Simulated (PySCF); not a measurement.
C₂HF₄, multiplicity 2. Atoms are numbered in the order given.

```xyz
7

F      1.1933    -1.3575    -0.3686
C      0.7169    -0.1210    -0.3533
F      1.3802     0.6536     0.4843
C     -0.7841    -0.0345    -0.2781
F     -1.2165    -0.3356     0.9780
F     -1.1740     1.2256    -0.5629
H     -1.2441    -0.7425    -0.9887
```
Charge 0, spin multiplicity 2.

Coordinates come from a B3LYP-D3(BJ)/def2-SVP optimisation. The isomer is the one that the SMILES or the coordinates give; other isomers of the formula were not compared. One conformer was computed; it need not be the lowest.

Level of theory: PySCF with M06-2X/def2-TZVP.

ESP charges are fitted to the potential on shells at 1.4 to 2.0 van der Waals radii. Atomic charges (e):

| atom | Löwdin | ESP fit | Mulliken | meta-Löwdin | Mulliken spin |
|---|---|---|---|---|---|
| F1 | 0.21 | -0.10 | -0.16 | -0.24 | 0.04 |
| C2 | -0.41 | 0.12 | 0.28 | 0.48 | 0.89 |
| F3 | 0.22 | -0.06 | -0.15 | -0.23 | 0.04 |
| C4 | -0.47 | 0.22 | 0.27 | 0.45 | 0.00 |
| F5 | 0.15 | -0.15 | -0.19 | -0.30 | 0.02 |
| F6 | 0.17 | -0.17 | -0.18 | -0.29 | 0.00 |
| H7 | 0.14 | 0.14 | 0.12 | 0.13 | 0.00 |

Computed Mayer and Wiberg (Löwdin basis) orders of the bonds:
```
bond   Mayer  Wiberg
-----  -----  ------
F1–C2   1.10    1.86
C2–F3   1.12    1.88
C2–C4   0.98    1.25
C4–F5   1.05    1.71
C4–F6   1.07    1.74
C4–H7   0.98    0.86
```
